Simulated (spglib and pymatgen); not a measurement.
```yaml
crystal:
  lattice:
    - [6.04813, 0.00000, 0.00000]
    - [0.00000, 6.04813, 0.00000]
    - [0.00000, 0.00000, 15.68169]
  atoms:
    - { symbol: Pr, position: [0.50000, 0.00000, 0.24668] }
    - { symbol: Pr, position: [0.00000, 0.50000, 0.24668] }
    - { symbol: Pr, position: [0.50000, 0.00000, 0.75332] }
    - { symbol: Pr, position: [0.00000, 0.50000, 0.75332] }
    - { symbol: Ga, position: [0.00000, 0.00000, 0.18274] }
    - { symbol: Ga, position: [0.00000, 0.00000, 0.81726] }
    - { symbol: Ga, position: [0.50000, 0.50000, 0.81726] }
    - { symbol: Ga, position: [0.50000, 0.50000, 0.18274] }
    - { symbol: Ga, position: [0.00000, 0.00000, 0.33968] }
    - { symbol: Ga, position: [0.00000, 0.00000, 0.66032] }
    - { symbol: Ga, position: [0.50000, 0.50000, 0.66032] }
    - { symbol: Ga, position: [0.50000, 0.50000, 0.33968] }
    - { symbol: Ga, position: [0.25095, 0.75095, 0.91668] }
    - { symbol: Ga, position: [0.24905, 0.25095, 0.91668] }
    - { symbol: Ga, position: [0.74905, 0.24905, 0.91668] }
    - { symbol: Ga, position: [0.75095, 0.74905, 0.91668] }
    - { symbol: Ga, position: [0.25095, 0.24905, 0.08332] }
    - { symbol: Ga, position: [0.24905, 0.74905, 0.08332] }
    - { symbol: Ga, position: [0.74905, 0.75095, 0.08332] }
    - { symbol: Ga, position: [0.75095, 0.25095, 0.08332] }
    - { symbol: Ga, position: [0.32271, 0.82271, 0.42778] }
    - { symbol: Ga, position: [0.17729, 0.32271, 0.42778] }
    - { symbol: Ga, position: [0.67729, 0.17729, 0.42778] }
    - { symbol: Ga, position: [0.82271, 0.67729, 0.42778] }
    - { symbol: Ga, position: [0.32271, 0.17729, 0.57222] }
    - { symbol: Ga, position: [0.17729, 0.67729, 0.57222] }
    - { symbol: Ga, position: [0.67729, 0.82271, 0.57222] }
    - { symbol: Ga, position: [0.82271, 0.32271, 0.57222] }
    - { symbol: Ni, position: [0.50000, 0.00000, 0.00000] }
    - { symbol: Ni, position: [0.00000, 0.50000, 0.00000] }
```

Q: Give it as an XYZ file.

A: 
```xyz
30
Lattice="6.0481 0.0000 0.0000 0.0000 6.0481 0.0000 0.0000 0.0000 15.6817" Properties=species:S:1:pos:R:3 pbc="T T T"
Pr     3.0241     0.0000     3.8684
Pr     0.0000     3.0241     3.8684
Pr     3.0241     0.0000    11.8133
Pr     0.0000     3.0241    11.8133
Ga     0.0000     0.0000     2.8657
Ga     0.0000     0.0000    12.8160
Ga     3.0241     3.0241    12.8160
Ga     3.0241     3.0241     2.8657
Ga     0.0000     0.0000     5.3268
Ga     0.0000     0.0000    10.3549
Ga     3.0241     3.0241    10.3549
Ga     3.0241     3.0241     5.3268
Ga     1.5178     4.5418    14.3751
Ga     1.5063     1.5178    14.3751
Ga     4.5304     1.5063    14.3751
Ga     4.5418     4.5304    14.3751
Ga     1.5178     1.5063     1.3066
Ga     1.5063     4.5304     1.3066
Ga     4.5304     4.5418     1.3066
Ga     4.5418     1.5178     1.3066
Ga     1.9518     4.9759     6.7083
Ga     1.0723     1.9518     6.7083
Ga     4.0963     1.0723     6.7083
Ga     4.9759     4.0963     6.7083
Ga     1.9518     1.0723     8.9734
Ga     1.0723     4.0963     8.9734
Ga     4.0963     4.9759     8.9734
Ga     4.9759     1.9518     8.9734
Ni     3.0241     0.0000     0.0000
Ni     0.0000     3.0241     0.0000
```

Structure: Materials Project mp-1194385, relaxed with DFT. Analysis: spglib and pymatgen, 0.01 Å.
